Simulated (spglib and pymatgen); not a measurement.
Nb2CS2 in R-3m

Space group R-3m, hexagonal axes (No. 166); a = b = 3.3055 Å, c = 26.6808 Å, α = β = 90.00°, γ = 120.00°

```tsv
atom	site	symmetry	x	y	z
Nb	6c	3m	0.0000	0.0000	0.3783
C	3a	-3m	0.0000	0.0000	0.0000
S	6c	3m	0.0000	0.0000	0.2277
```

The cell is strained by -3 % along [100]; perpendicular directions and fractional coordinates are kept.

Question: What space group results, and how do the sites split?

Answer: Monoclinic, point group 2/m (order 4, from 12), Pearson symbol mS10. Sites in one of the equivalent settings:

Space group C2/m (No. 12); a = 5.7253 Å, b = 3.2063 Å, c = 9.0961 Å, α = γ = 90.00°, β = 102.11°

| atom | site | symmetry | x | y | z |
|---|---|---|---|---|---|
| Nb | 4i | m | 0.3783 | 0.0000 | 0.1349 |
| C | 2a | 2/m | 0.0000 | 0.0000 | 0.0000 |
| S | 4i | m | 0.2277 | 0.0000 | 0.6830 |

Structure: Materials Project mp-4384, relaxed with DFT. Analysis: spglib and pymatgen, 0.01 Å.
